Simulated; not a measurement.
# Decaying states in the gap of Ba2ClF3, part 2 of 2

How good a tunnel barrier is Ba2ClF3, and along which direction does it leak most?

PBE DFT, plane waves, PAW files (the session's first sound run).

So far, gap on path (eV): step 2 (band edges, PBE) 5.76; step 5 (r2SCAN, cutoff 500 eV) 6.42.

### 6. Complex bands at another level, cutoff 500 eV

This step: r2SCAN DFT, plane waves, PAW files; complex bands by layer matching along the plane's normal.

The complex bands at that level, over its own gap, at (0, 0) and (0.5, 0).

Contents of input.yaml:

```yaml
crystal:
  lattice:
    - [4.4976579259, 0.0, 0.0]
    - [2.248828963, 3.8950860214, 0.0]
    - [0.0, 0.0, 7.500756]
  atoms:
    - { symbol: Ba, position: [0.6666666667, 0.6666666667, 0.201239] }
    - { symbol: Ba, position: [0.3333333333, 0.3333333333, 0.798761] }
    - { symbol: Cl, position: [0.0, 0.0, 0.5] }
    - { symbol: F, position: [0.0, 0.0, 0.0] }
    - { symbol: F, position: [0.6666666667, 0.6666666667, 0.835733] }
    - { symbol: F, position: [0.3333333333, 0.3333333333, 0.164267] }
kpoints:
  mp_grid: { grid: [6, 6, 3] }
scf:
  occupations: { method: fixed }
hamiltonian:
  xc: r2scan
output:
  eigenvalues: true
  transmission:
    leads: [[0, 0]]
    kpoints: [[0.0, 0.0], [0.5, 0.0]]
    e_range: [-1.0, 7.42]
    de: 0.17
```

On the command line:

```sh
$ dft run input.yaml --threads 2 --pin off --max-ram 4096MiB --backend cpu --events-out ev --progress --plain --runs-dir out
```

Numbers of over 12 decimals in the logs are rounded to 6 here.

The log of the run:

```text
[...]
Crystal: 6 atoms, lattice volume = 131.404 Å³
Basis set: ecut = 500 eV, 3369 PW (Γ), exchange–correlation on 144×144×240 points (64 copies of the dense FFT grid, shifted against one another)
Bands: 30, of which v1, the nominal top of the filled ones, is band 24 counted from 1 (23 counted from 0)
Symmetry: 12 space group operations
[...]
k-points: 17 of 108
[...]
SCF iter   1: F=—  HF=-15456.043948 eV  |F-HF|=—  |Δ(HF+E_count)|=         —  Δρ=8.62e-3  dr2=1.10e-1  dr2_τ=9.74e-2  ethr=1.77e-3  ⟨swp⟩=5.1  Hψ=2191  notcnv=0  defer=48
[...]
SCF iter   8: F=-15456.158516 eV  HF=-15456.158516 eV  |F-HF|=3.87e-9  |Δ(HF+E_count)|=   4.12e-8  Δρ=2.76e-6  dr2=1.02e-8  dr2_τ=8.65e-10  ethr=2.08e-10  ⟨swp⟩=11.2  Hψ=2459  notcnv=0
SCF 1 converged in 8 iterations: F = -15456.158516 eV  dr2 = 1.02e-8
[...]
transmission: 11 of 22 steps passed
transmission: 22 of 22 steps passed
SCF converged after 8 iterations
Free energy (F): -15456.158516 eV
[...]
Internal energy: -15456.158516 eV  (E = F + TS)
E sigma→0 (E₀):  -15456.158516 eV
Fermi energy:    3.453233 eV
[...]
--- Band table (eV; the first three rows and the last of 17) ---
  k-point 0: bands = [... 20 lower, 3.0568, 3.4241, 3.4241, 3.4532, 9.8704, 11.3449, 11.3449, 11.3461, ... 2 higher]
  k-point 1: bands = [... 20 lower, 3.1614, 3.1614, 3.3543, 3.3543, 10.3221, 11.6868, 11.7454, 11.7454, ... 2 higher]
  k-point 2: bands = [... 20 lower, 3.0359, 3.1384, 3.3699, 3.4015, 10.3011, 11.5369, 11.5407, 11.6797, ... 2 higher]
  k-point 16: bands = [... 20 lower, 2.9888, 3.0733, 3.1677, 3.1677, 11.3565, 11.7804, 11.9416, 11.9416, ... 2 higher]
--- Transmission ---
  basis      : 187 plane waves across, 11 finite elements along
  points     : 2, as listed
[...]
crystal 0  : Ba2F3Cl1, at the sites [0, 0], period 7.5008 Å: whole cells are its period
[...]
channels       : 0.000000e0 a spin
[...]
slowest decay  : 0.4632 /Å at (0.0000, 0.0000)
```

Elapsed: 58 s, on 2 threads of AMD EPYC 7R43, shared host; peak memory 0.96 GiB; 72 s of CPU time.

This step gave:

```yaml
level_to_which_the_leads_are_filled: 3.209 eV from the Fermi level
decay_constant_at_the_filling_level_zone_centre: 0.4632 Å⁻¹
decay_constant_at_the_filling_level_slowest_listed_point: 0.4632 Å⁻¹
```

K parallel (0, 0); values up to 1.5 1/Å, a degenerate pair printed once or twice; energies at which all values exceed this have no row. The Im kz of the slowest decaying states by energy, zero at the highest filled level on the SCF mesh:

```csv
energy (eV),decay 1 (Å⁻¹),decay 2 (Å⁻¹),decay 3 (Å⁻¹),decay 4 (Å⁻¹)
-1.00,0.113,0.419,0.537,0.591
-0.66,0.337,0.637,1.02,-
-0.15,0.688,1.02,-,-
0.02,0.0663,0.224,0.698,1.03
0.19,0.194,0.460,0.707,1.03
0.70,0.336,0.723,0.837,1.23
1.04,0.385,0.729,0.926,0.974
1.55,0.430,0.732,0.916,0.930
1.89,0.449,0.732,0.915,0.918
2.40,0.464,0.701,0.752,0.894
2.74,0.467,0.688,0.755,0.874
3.08,0.466,0.675,0.755,0.852
3.59,0.455,0.654,0.750,0.816
3.93,0.442,0.639,0.744,0.789
4.44,0.414,0.614,0.732,0.744
4.78,0.388,0.596,0.711,0.721
5.29,0.338,0.564,0.657,0.702
5.63,0.292,0.539,0.617,0.687
6.14,0.184,0.494,0.549,0.660
6.48,0.457,0.496,0.639,1.20
6.99,0.385,0.402,0.601,1.10
7.33,0.145,0.316,0.320,0.571
```

K parallel (0.5, 0); values up to 1.5 1/Å, a degenerate pair printed once or twice; energies at which all values exceed this have no row. The Im kz of the slowest decaying states by energy, zero at the highest filled level on the SCF mesh:

| energy (eV) | decay 1 (Å⁻¹) | decay 2 (Å⁻¹) | decay 3 (Å⁻¹) | decay 4 (Å⁻¹) |
| --- | --- | --- | --- | --- |
| -1.00 | 0.192 | 0.509 | 0.625 | 0.741 |
| -0.66 | 0.359 | 0.492 | 0.549 | 0.890 |
| -0.15 | 0.152 | 0.398 | 0.447 | 0.640 |
| 0.02 | 0.298 | 0.406 | 0.601 | 0.655 |
| 0.19 | 0.371 | 0.436 | 0.664 | 0.714 |
| 0.70 | 0.486 | 0.516 | 0.677 | 1.03 |
| 1.04 | 0.529 | 0.557 | 0.680 | 0.944 |
| 1.55 | 0.570 | 0.607 | 0.680 | 0.878 |
| 1.89 | 0.588 | 0.635 | 0.677 | 0.857 |
| 2.40 | 0.604 | 0.670 | 0.672 | 0.832 |
| 2.74 | 0.609 | 0.663 | 0.695 | 0.816 |
| 3.08 | 0.609 | 0.656 | 0.718 | 0.800 |
| 3.59 | 0.600 | 0.645 | 0.753 | 0.775 |
| 3.93 | 0.588 | 0.637 | 0.756 | 0.779 |
| 4.44 | 0.562 | 0.623 | 0.724 | 0.833 |
| 4.78 | 0.540 | 0.612 | 0.701 | 0.893 |
| 5.29 | 0.499 | 0.589 | 0.661 | 0.893 |
| 5.63 | 0.465 | 0.570 | 0.631 | 0.854 |
| 6.14 | 0.399 | 0.532 | 0.579 | 0.767 |
| 6.48 | 0.340 | 0.499 | 0.539 | 0.715 |
| 6.99 | 0.194 | 0.429 | 0.465 | 0.585 |
| 7.33 | 0.350 | 0.404 | 0.502 | 0.678 |

At the listed wavevectors the last open channel is at -0.15 eV and the next at +6.48 eV on the grid. At +3.25 eV, the grid energy nearest the filling level (the middle of the gap on the SCF mesh), the slowest state at the listed wavevectors decays with κ = 0.463 Å⁻¹, its amplitude falling by e over 2.2 Å; the first such run, plane (001), gave 0.437 Å⁻¹.

### 7. A repeat with changed settings

This step: PBE DFT, plane waves, PAW files; complex bands by layer matching along the plane's normal; changed: scf.n_extra_bands = 0, scf.occupations = {"method": "fermi_dirac", "width": 0.3}, scf.max_iter = 75.

This run repeats an earlier one, its twin (the complex run, plane (001)), with four settings changed (scf.occupations.method, scf.occupations.width, scf.n_extra_bands, scf.max_iter; files written aside). The setting was drawn as a possible misstep, on purpose. Where the input is shown as a difference, that is against the step before, not the twin.

Changes to input.yaml since step 6:

```diff
@@ -15,5 +15,7 @@
 scf:
-  occupations: { method: fixed }
+  occupations: { method: fermi_dirac, width: 0.3 }
+  n_extra_bands: 0
+  max_iter: 75
 hamiltonian:
-  xc: r2scan
+  xc: pbe
 output:
@@ -23,3 +25,3 @@
     kpoints: [[0.0, 0.0], [0.5, 0.0]]
-    e_range: [-1.0, 7.42]
-    de: 0.17
+    e_range: [-1.0, 6.76]
+    de: 0.16
```

The log of the run:

```text
Error: inconsistent input (scf.n_extra_bands, scf.occupations.method): n_bands = 24 leaves no empty band above the 24 bands per channel that the deck's 48 electrons occupy, and the occupations search for the Fermi level (a smearing at a finite width, or tetrahedra): a level found among occupied bands alone can fill a metal as an insulator; raise scf.n_extra_bands until at least 25 bands are solved (omitted, it auto-derives to 33) (see scf.n_extra_bands in the input reference)
```

Elapsed: 0.13 s, on 2 threads; peak memory 0.09 GiB.

The run ended with an error.

The program's message: “Error: inconsistent input (scf.n_extra_bands, scf.occupations.method): n_bands = 24 leaves no empty band above the 24 bands per channel that the deck's 48 electrons occupy, and the occupations search …”

The change that led to it: scf.n_extra_bands = 0 and scf.occupations = {"method": "fermi_dirac", "width": 0.3}.

### 8. Outcome

```json
{
 "band gap": "5.76 eV",
 "least decay constant at mid-gap, normal to (001)": "0.437 Å⁻¹",
 "least decay constant on a mesh, normal to (001)": "0.436 Å⁻¹",
 "least decay constant, r2SCAN": "0.463 Å⁻¹"
}
```

With PBE, the slowest decay at the wavevectors tried is κ = 0.437 Å⁻¹, normal to (001). Through such a film the transmission near mid-gap falls as exp(−2κd), a factor of ten every 2.6 Å. A free electron under a barrier of half the gap would need a mass of 0.25 mₑ to decay at this rate. With r2SCAN the gap goes from 5.76 to 6.42 eV and the decay constant, over the first 2 listed wavevectors, from 0.437 to 0.463 Å⁻¹. A semilocal functional narrows gaps, so real decay constants are likely larger.

[Logs are printed without paths, hosts, clocks, repeated set-up lines and the standing remarks that a program may print on its own settings, such as how far it seeks lower states.]

[Hosts, paths, dates, database ids (printed as entryN), source tags and the programs' standing remarks are cut or masked in the printed files.]
